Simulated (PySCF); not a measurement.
Precursor series Zr F-OH. Isolated molecules, 0 K electronic values unless said otherwise. One relaxed conformer stands for each flexible species; it need not be the lowest.

Method: B3LYP-D3(BJ)/def2-TZVP // r2SCAN-D4/def2-SVP (PySCF). All candidates: neutral, multiplicity 1. B3LYP has the VWN-RPA correlation part, as in Gaussian. 

The HOMO–LUMO gap is 8.14 eV, the HOMO comes out as -8.64 eV and the LUMO is -0.49 eV.

Q: Name which member has these values.
A. [Zr(F)4]
B. [Zr(OH)4]
C. [Zr(F)(OH)3]
D. [Zr(F)2(OH)2]

A: C, [Zr(F)(OH)3]. The others give [Zr(F)2(OH)2]: 8.60 eV, -9.30 eV, -0.70 eV; [Zr(F)4]: 10.24 eV, -11.91 eV, -1.67 eV; [Zr(OH)4]: 7.91 eV, -8.19 eV, -0.27 eV
